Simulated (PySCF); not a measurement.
Gas-phase reaction: BCl₂NH₂ + 2 HCl + 4 BCl₂ → 4 BCl₃ + H₂BNH₂

Computed with PySCF (xtb for GFN2) and rigid-rotor harmonic-oscillator thermochemistry at 1 bar. † marks an energy on the PBE0/def2-TZVP geometry and frequencies; other levels use their own. MP2 and CCSD(T) freeze the core. 6-31G* has spherical d functions here. Open shells (unrestricted): BCl₂ (multiplicity 2); the rest are closed-shell singlets. GFN2 has no spin-polarisation term. B3LYP is the form with VWN-RPA correlation. BCl₂NH₂, H₂BNH₂: computed as isolated molecules; such fragments, hydroxides, amides, oligomers or adducts are transient or little studied in the gas. MP2 isn't extrapolated to the basis-set limit. CCSD(T) isn't extrapolated to the basis-set limit.

```tsv
level	ΔH°(298 K), kJ
B3LYP/6-31G*	-984
BLYP/def2-TZVP†	___
CCSD(T)/def2-SVP†	-999
GFN2-xTB	-970
HF/6-31G*	___
M06-2X/def2-TZVP†	-973
MP2/def2-SVP†	___
PBE/def2-TZVP†	-946
PBE0/def2-SVP†	-1000
PBE0/def2-TZVP	___
ωB97X-V/def2-TZVP†	-1007
```

Some entries are withheld; supply them.


- BLYP/def2-TZVP†, ΔH°(298 K), kJ: -915
- HF/6-31G*, ΔH°(298 K), kJ: -815
- MP2/def2-SVP†, ΔH°(298 K), kJ: -1026
- PBE0/def2-TZVP, ΔH°(298 K), kJ: -953
